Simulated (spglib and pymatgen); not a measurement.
Space group P6₃mc (No. 186); a = 4.351 Å, b = 4.351 Å, c = 7.053 Å, α = 90.00°, β = 90.00°, γ = 120.00°

```csv
atom,site,symmetry,x,y,z
Er,2a,3m.,0.0000,0.0000,0.4998
Zn,2b,3m.,0.6667,0.3333,0.2101
Ga,2b,3m.,0.3333,0.6667,0.2839
```

**Question.** Decompose the zone-centre vibrations into irreducible representations and say which are IR or Raman active.

**Answer.** Point group 6mm, 6 atoms in the primitive cell, 18 modes. Γ = 3A1 + 3B1 + 3E1 + 3E2. Acoustic: A1 + E1. IR active: 2A1 + 2E1. Raman active: 2A1 + 2E1 + 3E2. Silent: 3B1. (Labels as in phonopy's character tables, standard setting.)

Coordinates from mp-1018694 of the Materials Project (computed, not measured). (spglib and pymatgen; tolerance 0.01 Å.)
